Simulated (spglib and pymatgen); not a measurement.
```yaml
crystal:
  lattice:
    - [5.39379, -2.14214, 0.00000]
    - [5.39379, 2.14214, 0.00000]
    - [-4.86858, 0.00000, 8.96256]
  atoms:
    - { symbol: Tb, position: [0.31619, 0.31619, 0.38794] }
    - { symbol: Tb, position: [0.68381, 0.68381, 0.61206] }
    - { symbol: Tb, position: [0.50023, 0.50023, 0.17267] }
    - { symbol: Tb, position: [0.49977, 0.49977, 0.82733] }
    - { symbol: Ge, position: [0.14673, 0.14673, 0.06466] }
    - { symbol: Ge, position: [0.85327, 0.85327, 0.93534] }
    - { symbol: Ge, position: [0.01047, 0.01047, 0.37543] }
    - { symbol: Ge, position: [0.98953, 0.98953, 0.62457] }
    - { symbol: Ru, position: [0.22891, 0.22891, 0.87262] }
    - { symbol: Ru, position: [0.77109, 0.77109, 0.12738] }
```

Task: Convert this structure to an XYZ file.

Result: 
```xyz
10
Lattice="5.3938 -2.1421 0.0000 5.3938 2.1421 0.0000 -4.8686 0.0000 8.9626" Properties=species:S:1:pos:R:3 pbc="T T T"
Tb     1.5222     0.0000     3.4769
Tb     4.3968     0.0000     5.4856
Tb     4.5556     0.0000     1.5476
Tb     1.3634     0.0000     7.4150
Ge     1.2681     0.0000     0.5795
Ge     4.6509     0.0000     8.3830
Ge    -1.7149     0.0000     3.3648
Ge     7.6339     0.0000     5.5977
Ru    -1.7790     0.0000     7.8209
Ru     7.6980     0.0000     1.1417
```

Structure: Materials Project mp-19788, relaxed with DFT. (spglib and pymatgen; tolerance 0.01 Å.)
